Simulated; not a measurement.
Worked example: self-consistent single point of AuZn (P4mm, 2 atoms in the cell) in the unnamed code.

Method of the run: PBE, norm-conserving files (source: dft) (plane waves; the unnamed code).

```xyz
2
Lattice="3.1406 0.0000 0.0000 0.0000 3.1406 0.0000 0.0000 0.0000 3.1406" Properties=species:S:1:pos:R:3 pbc="T T T"
Zn     1.5703     1.5703     1.6203
Au     0.0000     0.0000     0.0000
```

Reference input (self-consistent single point, DFT, PBE, plane waves, default PAW files): basis.ecutwfc = 420 eV; kpoints.mp_grid.grid = 11 11 11; hamiltonian.xc = pbe; hamiltonian.pseudopotentials = {kind: paw} (the program's default PAW files); scf.occupations.method = fermi_dirac; scf.occupations.width = 0.1 eV. This run's input differs from it in these lines:

Input for the unnamed code:
```diff
@@ -9,3 +9,3 @@
 basis:
-  ecutwfc: 420.0
+  ecutwfc: 1145.0
 kpoints:
@@ -16,3 +16,4 @@
   pseudopotentials:
-    kind: paw
+    kind: nc
+    source: dft
 scf:
```

Log, with long lists cut:

```
SCF iter   1: F=—  HF=-9720.250732 eV  |F-HF|=—  |Δ(HF+E_count)|=         —  Δρ=2.18e-1  dr2=1.86e1  ethr=3.10e-3  ⟨swp⟩=7.5  Hψ=15420  notcnv=0
all-band conjugate gradients solve this SCF's bands
preconditioner: auto → Kerker (q_TF=auto, 2.835 Å⁻¹)
SCF iter   2: F=—  HF=-9716.025740 eV  |F-HF|=—  |Δ(HF+E_count)|=    4.22e0  Δρ=5.39e-2  dr2=1.49e0  ethr=3.10e-3  ⟨swp⟩=5.0  Hψ=9606  notcnv=0  defer=1
   [... lines left out ...]
SCF iter   5: F=—  HF=-9715.589067 eV  |F-HF|=—  |Δ(HF+E_count)|=   1.10e-3  Δρ=1.33e-3  dr2=3.24e-4  ethr=1.55e-5  ⟨swp⟩=2.1  Hψ=4380  notcnv=0  defer=9
SCF iter   6: F=—  HF=-9715.589051 eV  |F-HF|=—  |Δ(HF+E_count)|=   1.59e-5  Δρ=3.39e-4  dr2=3.19e-5  ethr=8.32e-7  ⟨swp⟩=2.3  Hψ=5255  notcnv=0  defer=9
SCF iter   7: F=—  HF=-9715.589029 eV  |F-HF|=—  |Δ(HF+E_count)|=   2.22e-5  Δρ=8.30e-5  dr2=9.93e-7  ethr=8.18e-8  ⟨swp⟩=2.0  Hψ=4486  notcnv=0  defer=9
SCF iter   8: F=-9715.589029 eV  HF=-9715.589029 eV  |F-HF|=1.15e-8  |Δ(HF+E_count)|=   1.48e-8  Δρ=1.61e-5  dr2=3.22e-8  ethr=2.56e-10  ⟨swp⟩=10.4  Hψ=19336  notcnv=0
SCF 1 converged in 8 iterations: F = -9715.589029 eV  dr2 = 3.22e-8
Free energy (F): -9715.589029 eV
Internal energy: -9715.573746 eV  (E = F + TS)
E sigma→0 (E₀):  -9715.581387 eV
Entropy (-TS):   -0.015283 eV (-7.641 meV/atom)
Fermi energy:    19.151739 eV
--- Forces (eV/Å), atoms counted from 1 ---
  atom   1  Zn     0.00000000     0.00000000    -0.19375637
  atom   2  Au    -0.00000000     0.00000000     0.19374483
--- Stress (GPa, compression-positive) ---
        5.914114       0.000000       0.000000
        0.000000       5.914114       0.000000
        0.000000       0.000000       5.795984
  P = ⅓ Tr σ = 5.8747 GPa (58.747 kbar)
  The stress holds the Pulay correction. Without it, at fixed plane waves, as pw.x and ABINIT print it: P = 5.8456 GPa
```

The run converged in 8 iterations. Against the reference run the pressure hardly changes (5.82 to 5.87 GPa) and the largest force stays at 0.194 eV/Å.

The starting cell has typed, rounded lattice constants, without a prior relaxation at this level. Its lattice was rescaled by up to half a per cent. One atom was moved a little off its site on purpose. The unnamed code's pressure includes its estimate of the finite-basis (Pulay) stress.
